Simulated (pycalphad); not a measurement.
All values are pycalphad results on the COST 507 light-alloy database (1999) (1 atm), not direct measurements. The data set is of 1999 and partly superseded. Amounts are mole fractions of atoms.

### Question
Give the equilibrium state of Al-0.8713Sn-0.5278Zn (wt.%) at 700 K.

### Answer
fcc, fraction 0.998, with 0.30 Sn, 0.53 Zn wt.%; liquid, fraction 0.002, with 95.8 Sn, 0.42 Zn wt.%.

### Question
Give the equilibrium state of Al-0.8713Sn-0.5278Zn (wt.%) at 475 K.

### Answer
fcc, fraction 0.998, with 0.01 Sn, 0.53 Zn wt.%; bct (Sn), fraction 0.002, with 99.82 Sn, 0.02 Zn wt.%.
